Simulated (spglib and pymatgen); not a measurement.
ErSnRh in P-62m

```cif
data_Er3Rh3Sn3
_chemical_formula_sum 'Er3 Sn3 Rh3'
_space_group_name_H-M_alt 'P-62m'
_space_group_IT_number 189
_space_group_name_Hall 'P -6 -2'
_cell_length_a 7.54821
_cell_length_b 7.54821
_cell_length_c 3.73195
_cell_angle_alpha 90.000
_cell_angle_beta 90.000
_cell_angle_gamma 120.000
loop_
_atom_site_label
_atom_site_type_symbol
_atom_site_symmetry_multiplicity
_atom_site_Wyckoff_symbol
_atom_site_fract_x
_atom_site_fract_y
_atom_site_fract_z
_atom_site_occupancy
Er1 Er 3 f 0.00000 0.59623 0.00000 1
Sn1 Sn 3 g 0.73504 0.73504 0.50000 1
Rh1 Rh 2 d 0.33333 0.66667 0.50000 1
Rh2 Rh 1 a 0.00000 0.00000 0.00000 1
```

Decompose the zone-centre vibrations into irreducible representations and say which are IR or Raman active.

Point group -6m2, 9 atoms in the primitive cell, 27 modes. Γ = 2A1' + 2A2' + 7E' + A1'' + 4A2'' + 2E''. Acoustic: E' + A2''. IR active: 6E' + 3A2''. Raman active: 2A1' + 6E' + 2E''. Silent: 2A2' + A1''. (Labels as in phonopy's character tables, standard setting.)

Coordinates from mp-31298 of the Materials Project (computed, not measured). Worked out with spglib and pymatgen to 0.01 Å.
